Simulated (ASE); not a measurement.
Pair distribution function (C-Si) of SiC (zinc blende; 3C polytype), cell Si32C32, with the crystal as the starting point, held near 10 GPa [in the run: it stayed crystalline; mean temperature 2257 K (target 2250 K); density 3.24 g/cm³], from MD at 2257 K. Computed with the machine-learned potential CHGNet 0.3.0 (ASE). Volume per atom 10.27 Å³, mean pressure 10.1 GPa. 

| r (Å) | g(r) |
|---|---|
| 1.14 | 0.00 |
| 1.18 | 0.00 |
| 1.22 | 0.00 |
| 1.26 | 0.00 |
| 1.30 | 0.00 |
| 1.34 | 0.00 |
| 1.38 | 0.00 |
| 1.42 | 0.00 |
| 1.46 | 0.00 |
| 1.50 | 0.00 |
| 1.54 | 0.01 |
| 1.58 | 0.06 |
| 1.62 | 0.29 |
| 1.66 | 0.82 |
| 1.70 | 2.00 |
| 1.74 | 3.40 |
| 1.78 | 4.71 |
| 1.82 | 5.91 |
| 1.86 | 6.11 |
| 1.90 | 5.89 |
| 1.94 | 5.28 |
| 1.98 | 3.84 |
| 2.02 | 2.90 |
| 2.06 | 1.87 |
| 2.10 | 1.16 |
| 2.14 | 0.69 |
| 2.18 | 0.40 |
| 2.22 | 0.25 |
| 2.26 | 0.11 |
| 2.30 | 0.06 |
| 2.34 | 0.03 |
| 2.38 | 0.02 |
| 2.42 | 0.01 |
| 2.46 | 0.01 |
| 2.50 | 0.00 |
| 2.54 | 0.00 |
| 2.58 | 0.00 |
| 2.62 | 0.00 |
| 2.66 | 0.00 |
| 2.70 | 0.00 |
| 2.74 | 0.00 |
| 2.78 | 0.00 |
| 2.82 | 0.00 |
| 2.86 | 0.00 |
| 2.90 | 0.00 |
| 2.94 | 0.02 |
| 2.98 | 0.03 |
| 3.02 | 0.04 |
| 3.06 | 0.10 |
| 3.10 | 0.13 |
| 3.14 | 0.24 |
| 3.18 | 0.36 |
| 3.22 | 0.53 |
| 3.26 | 0.71 |
| 3.30 | 0.98 |
| 3.34 | 1.34 |
| 3.38 | 1.74 |
| 3.42 | 1.99 |
| 3.46 | 2.42 |
| 3.50 | 2.77 |
| 3.54 | 2.90 |
| 3.58 | 2.97 |
| 3.62 | 3.05 |
| 3.66 | 2.88 |
| 3.70 | 2.68 |
| 3.74 | 2.37 |
| 3.78 | 1.96 |
| 3.82 | 1.62 |
| 3.86 | 1.24 |
| 3.90 | 0.90 |
| 3.94 | 0.69 |
| 3.98 | 0.44 |
| 4.02 | 0.32 |
| 4.06 | 0.19 |
| 4.10 | 0.10 |
| 4.14 | 0.09 |
| 4.18 | 0.05 |
| 4.22 | 0.06 |
| 4.26 | 0.07 |
| 4.30 | 0.12 |

Problem. From these data, give where the first shell ends and the number of neighbours in it.

Solution. g is nil from 2.5 to 2.9 Å, so any cut there serves; 4.0 Si round each C and 4.0 C round each Si in the shell, from n = 4πρ∫r²g(r)dr.
